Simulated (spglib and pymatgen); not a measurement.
Film: CeCoSi, P4/nmm, origin choice 1 (No. 129), a = b = 4.0243 Å, c = 6.8434 Å, α = β = γ = 90.00°.

Substrate: Cu, Fm-3m (No. 225), a = b = c = 3.5774 Å, α = β = γ = 90.00°; face (111).

**Question.** Find a small coincidence cell for low-index faces of CeCoSi on Cu (111), and its misfit.

**Answer.** One answer among several that fit: lattice matching after Zur and McGill, cells up to 250 Å², about 3 % in length and 1 % in angle, strain as put on the film; geometry alone, chemistry at the interface ignored.

```
film face  film meshes  substrate meshes  area (Å²)  side 1 (Å)  side 2 (Å)  angle (°)  strain 1 (%)  strain 2 (%)
---------  -----------  ----------------  ---------  ----------  ----------  ---------  ------------  ------------
(001)                8                23      127.5        9.12       14.08       82.8          +1.4          -2.9
(100)                6                31      171.8       14.08       14.08       60.0          +2.9          +1.5
(110)                2                14       77.6        6.69       11.59       90.0          -2.2          +1.8
(101)                4                23      127.5        9.12       14.08       82.8          +2.5          -2.5
```

Cu: Coordinates from mp-30 of the Materials Project (computed, not measured).

The structure is the DFT-relaxed one (GGA, GGA+U or r2SCAN) of Materials Project entry mp-1018660. Analysis: spglib and pymatgen, 0.01 Å.
